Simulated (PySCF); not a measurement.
Gas-phase reaction: H₃SiSiCl₃ + 3 HCl ⇌ Si₂H₆ + 6 Cl

Computed with PySCF and rigid-rotor harmonic-oscillator thermochemistry at 1 bar. † marks an energy on the PBE0/def2-TZVP geometry and frequencies; other levels use their own. MP2 and CCSD(T) freeze the core. 6-31G* has spherical d functions here. Open shells (unrestricted): Cl (multiplicity 2, electronic degeneracy 6); the rest are closed-shell singlets. Spin-orbit splitting is ignored; it lowers the true energy and changes the entropy of Cl. B3LYP is the form with VWN-RPA correlation. H₃SiSiCl₃: computed as isolated molecules; such fragments, hydroxides, amides, oligomers or adducts are transient or little studied in the gas. MP2 isn't extrapolated to the basis-set limit; its ΔH°(298 K) is 1419.1 kJ in def2-SVP and 1580.3 kJ in def2-TZVPP. CCSD(T) isn't extrapolated to the basis-set limit. The harmonic model lacks anharmonicity and excited electronic states, which grow with temperature; levels with a mode under 35 cm⁻¹ are left out. Internal rotation in H₃SiSiCl₃, Si₂H₆ is treated as a harmonic vibration of one conformer, which makes the entropy rough.

ΔH° and ΔS° at 298 K: B3LYP/6-31G* 1354 kJ, 347 J/K; B3LYP/def2-TZVP† 1439 kJ, 347 J/K; BLYP/def2-TZVP† 1435 kJ, 347 J/K; CCSD(T)/def2-SVP† 1345 kJ, 347 J/K; MP2/def2-SVP† 1419 kJ, 347 J/K; PBE0/def2-SVP† 1481 kJ, 347 J/K.

Problem. With the heat capacities included, give log10 K (1 bar) at 500, 600, 800, 1600, 2000 K from B3LYP/6-31G*, B3LYP/def2-TZVP†, BLYP/def2-TZVP†, CCSD(T)/def2-SVP†, MP2/def2-SVP†, PBE0/def2-SVP†.

Solution. 
| T (K) | B3LYP/6-31G* | B3LYP/def2-TZVP† | BLYP/def2-TZVP† | CCSD(T)/def2-SVP† | MP2/def2-SVP† | PBE0/def2-SVP† |
|---|---|---|---|---|---|---|
| 500 | -123.3 | -132.2 | -131.8 | -122.4 | -130.1 | -136.6 |
| 600 | -99.7 | -107.2 | -106.8 | -99.0 | -105.4 | -110.8 |
| 800 | -70.2 | -75.8 | -75.5 | -69.7 | -74.5 | -78.5 |
| 1600 | -25.8 | -28.5 | -28.4 | -25.5 | -27.9 | -29.9 |
| 2000 | -16.8 | -19.0 | -18.9 | -16.6 | -18.5 | -20.1 |
